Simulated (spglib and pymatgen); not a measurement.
## ErReB4: one structure

Input:

```
ErReB4
1.0
    5.94744     0.00000     0.00000
    0.00000    11.50135     0.00000
    0.00000     0.00000     3.60534
Er Re B
4 4 16
Direct
  0.87290   0.14987   0.50000
  0.12710   0.85013   0.50000
  0.37290   0.35013   0.50000
  0.62710   0.64987   0.50000
  0.86639   0.41225   0.50000
  0.13361   0.58775   0.50000
  0.36639   0.08775   0.50000
  0.63361   0.91225   0.50000
  0.52041   0.19296   0.00000
  0.47959   0.80704   0.00000
  0.02041   0.30704   0.00000
  0.97959   0.69296   0.00000
  0.61361   0.04782   0.00000
  0.38639   0.95218   0.00000
  0.11361   0.45218   0.00000
  0.88639   0.54782   0.00000
  0.63571   0.46898   0.00000
  0.36429   0.53102   0.00000
  0.13571   0.03102   0.00000
  0.86429   0.96898   0.00000
  0.71013   0.31525   0.00000
  0.28987   0.68475   0.00000
  0.21013   0.18475   0.00000
  0.78987   0.81525   0.00000
```

Question: Find the space group, the conventional cell and the occupied Wyckoff positions.

Answer: Orthorhombic, point group mmm, Pearson symbol oP24; the primitive cell holds 24 atoms. Sites, in one of the equivalent choices of origin:

Space group Pbam (No. 55); a = 5.947 Å, b = 11.501 Å, c = 3.605 Å, α = β = γ = 90.00°

```csv
atom,site,symmetry,x,y,z
Er,4h,..m,0.3729,0.3501,0.5000
Re,4h,..m,0.3664,0.0878,0.5000
B,4g,..m,0.0204,0.3070,0.0000
B,4g,..m,0.1136,0.4522,0.0000
B,4g,..m,0.1357,0.0310,0.0000
B,4g,..m,0.2101,0.1848,0.0000
```

Structure: Materials Project mp-1190444, relaxed with DFT. Analysis: spglib and pymatgen, 0.01 Å.
